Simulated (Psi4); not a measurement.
CH$_{6}$O$_{2}$Si (SMILES CO[SiH2]O), singlet, at a GFN2-xTB geometry, atoms displaced at random by about 0.08 Å a coordinate; PBE/6-31G, gradient (Psi4 1.11).

Psi4 was given this input:
```
memory 2 GB

molecule {
0 1
  Si    0.38239564   -0.55614259   -0.18799903
  O     1.87107267   -0.28222739    0.04856983
  O    -0.48435510    0.62495551    0.30702952
  C    -2.00261017    0.79343779    0.16841137
  H     0.03712656   -1.93076698   -0.19081420
  H     0.62794649   -0.23389499   -1.98010172
  H     2.08203045    0.44860361    0.86233775
  H    -2.04665364    0.94899060   -0.86153875
  H    -2.54911884   -0.39104047    0.39436284
  H    -2.24377583    1.51748632    0.95723688
symmetry c1
no_reorient
no_com
}

set basis 6-31g

gradient('pbe')
print_variables()
```

Task: What does Psi4 print? Leave out banner, timings and long lists.

Result: 
```
gradient() will perform analytic gradient computation.

   => Loading Basis Set <=

    Name: 6-31G
    Role: ORBITAL
    Keyword: BASIS

         ---------------------------------------------------------
                                   SCF
               by Justin Turney, Rob Parrish, Andy Simmonett
                          and Daniel G. A. Smith
                              RKS Reference
         ---------------------------------------------------------

  ==> Geometry <==

    Molecular point group: c1
    Full point group: C1

    Geometry (in Angstrom), charge = 0, multiplicity = 1:

       Center              X                  Y                   Z               Mass
    ------------   -----------------  -----------------  -----------------  -----------------
         SI           0.382395640000    -0.556142590000    -0.187999030000    27.976926534650
         O            1.871072670000    -0.282227390000     0.048569830000    15.994914619570
         O           -0.484355100000     0.624955510000     0.307029520000    15.994914619570
         C           -2.002610170000     0.793437790000     0.168411370000    12.000000000000
         H            0.037126560000    -1.930766980000    -0.190814200000     1.007825032230
         H            0.627946490000    -0.233894990000    -1.980101720000     1.007825032230
         H            2.082030450000     0.448603610000     0.862337750000     1.007825032230
         H           -2.046653640000     0.948990600000    -0.861538750000     1.007825032230
         H           -2.549118840000    -0.391040470000     0.394362840000     1.007825032230
         H           -2.243775830000     1.517486320000     0.957236880000     1.007825032230

  Running in c1 symmetry.

  Rotational constants: A =      0.68336  B =      0.10956  C =      0.10049 [cm^-1]
  Rotational constants: A =  20486.52150  B =   3284.42534  C =   3012.71959 [MHz]
  Nuclear repulsion =  183.437252197713178

  Charge       = 0
  Multiplicity = 1
  Electrons    = 42
  Nalpha       = 21
  Nbeta        = 21

  ==> Algorithm <==

  SCF Algorithm Type is DF.
  DIIS enabled.
  MOM disabled.
  Fractional occupation disabled.
  Guess Type is SAD.
  Energy threshold   = 1.00e-08
  Density threshold  = 1.00e-08
  Integral threshold = 1.00e-12

  ==> Primary Basis <==

  Basis Set: 6-31G
    Blend: 6-31G
    Number of shells: 34
    Number of basis functions: 52
    Number of Cartesian functions: 52
    Spherical Harmonics?: false
[...]
  @DF-RKS Final Energy:  -481.07266762737549
    Total Energy =                       -481.0726676273754947
[...]
    Spherical Harmonics?: false
    Max angular momentum: 3

  ==> DFT Potential <==

   => LibXC <=

    Version 7.1.2
    S. Lehtola, C. Steigemann, M. J. T. Oliveira, and M. A. L. Marques,  SoftwareX 7, 1–5 (2018) (10.1016/j.softx.2017.11.002)

   => Composite Functional: PBE <=

    PBE GGA Exchange-Correlation Functional

    J.P. Perdew et. al., Phys. Rev. Lett., 77(18), 3865-3868, 1996

    Deriv               =              1
    GGA                 =           TRUE
    Meta                =          FALSE

    Exchange Hybrid     =          FALSE
    MP2 Hybrid          =          FALSE

   => Exchange Functionals <=

    1.0000     XC_GGA_X_PBE

   => Correlation Functionals <=

    1.0000     XC_GGA_C_PBE

   => LibXC Density Thresholds  <==

    XC_GGA_C_PBE:  1.00E-12
    XC_GGA_X_PBE:  1.00E-15

   => Molecular Quadrature <=

    Radial Scheme          =       TREUTLER
    Pruning Scheme         =           NONE
    Nuclear Scheme         =       TREUTLER

    Blocking Scheme        =         OCTREE
    BS radius alpha        =              1
    Pruning alpha          =              1
    Radial Points          =             75
    Spherical Points       =            302
    Total Points           =         216371
    Total Blocks           =           1666
    Max Points             =            256
    Max Functions          =             50
    Weights Tolerance      =       1.00E-15

  -Total Gradient:
     Atom            X                  Y                   Z
    ------   -----------------  -----------------  -----------------
       1        0.045851122079     0.077693889992     0.171308722029
       2       -0.173864670614    -0.081610592276    -0.113524034241
       3        0.107410522836    -0.091393641730    -0.064748177915
       4       -0.026552645680     0.087136527693    -0.053085289221
       5        0.018645388047     0.035975856943    -0.016540963610
       6        0.018824822849     0.013035113082    -0.034634716548
       7        0.002397356017     0.049145559695     0.052834125019
       8        0.022045192450    -0.021727609390     0.037866743677
       9       -0.024660226844    -0.066685181551     0.008176809257
      10        0.009944804904    -0.001271188730     0.011978654490

  Variable Map:
  ----------------------------------------------------------------------------
[...]
  Array Variable Map:
  ----------------------------------------------------------------------------
[...]
[...]
```
